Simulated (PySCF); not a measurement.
Gas-phase reaction: 2 HCOOH + 3 C₂H₄ → 2 CO + 2 C₃H₈O (1-propanol)

Energies from PySCF (xtb for GFN2), thermal terms from the rigid-rotor harmonic-oscillator model, ideal gas at 1 bar. The comparison is the NASA 1993 polynomial table, which mixes measured and estimated data. † marks an energy on the PBE0/def2-TZVP geometry and frequencies; other levels use their own. MP2 freezes the core. 6-31G* has spherical d functions here. All species are closed-shell singlets. MP2 isn't extrapolated to the basis-set limit. The table's entry may be an old estimate for C₃H₈O (1-propanol) (not checked at source).

```json
[
 {"level": "table", "ΔH°(298 K), kJ": "-131.8"},
 {"level": "GFN2-xTB", "ΔH°(298 K), kJ": "?"},
 {"level": "HF/6-31G*", "ΔH°(298 K), kJ": "-188.4"},
 {"level": "M06-2X/def2-TZVP†", "ΔH°(298 K), kJ": "-138.4"},
 {"level": "MP2/def2-TZVPP†", "ΔH°(298 K), kJ": "-150.4"},
 {"level": "PBE/def2-SVP", "ΔH°(298 K), kJ": "?"},
 {"level": "PBE0/def2-SVP†", "ΔH°(298 K), kJ": "?"},
 {"level": "PBE0/def2-TZVP", "ΔH°(298 K), kJ": "?"},
 {"level": "LDA/def2-TZVP†", "ΔH°(298 K), kJ": "-73.7"},
 {"level": "ωB97X-V/def2-TZVP†", "ΔH°(298 K), kJ": "-144.4"}
]
```

**Question.** What belongs in the gaps?

**Answer.** 
- GFN2-xTB, ΔH°(298 K), kJ: 73.2
- PBE/def2-SVP, ΔH°(298 K), kJ: -62.8
- PBE0/def2-SVP†, ΔH°(298 K), kJ: -104.2
- PBE0/def2-TZVP, ΔH°(298 K), kJ: -97.9
